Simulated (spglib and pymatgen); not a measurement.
```
CELL_PARAMETERS angstrom
      2.87876    -4.98724     0.00000
      2.87876     4.98724     0.00000
     -1.91894     0.00000    12.65583
ATOMIC_POSITIONS crystal
  Ta 0.91628 0.91628 0.75010
  Ta 0.08372 0.08372 0.24990
  Ta 0.25015 0.58371 0.75235
  Ta 0.74985 0.41629 0.24765
  Ta 0.41629 0.74985 0.24765
  Ta 0.58371 0.25015 0.75235
  Ta 0.00000 0.00000 0.00000
  S  0.70853 0.70853 0.12204
  S  0.29147 0.29147 0.87796
  S  0.04126 0.37368 0.12186
  S  0.95874 0.62632 0.87814
  S  0.62632 0.95874 0.87814
  S  0.37368 0.04126 0.12186
  S  0.78858 0.78858 0.37032
  S  0.21142 0.21142 0.62968
  S  0.12391 0.45907 0.37030
  S  0.87609 0.54093 0.62970
  S  0.54093 0.87609 0.62970
  S  0.45907 0.12391 0.37030
```

Task: Give the reciprocal lattice vectors (with 2π) and the volume of the Brillouin zone.

Result: rows in 1/Å:
```
 1.0913  -0.6299   0.1655
 1.0913   0.6299   0.1655
 0.0000   0.0000   0.4965
```

Zone volume 0.6826 Å⁻³.

Task: How many irreducible k-points remain of a Γ-centred 9×9×4 mesh, with time reversal?

Result: 95 of 324.

Structure: Materials Project mp-1218055, relaxed with DFT. Analysis: spglib and pymatgen, 0.01 Å.
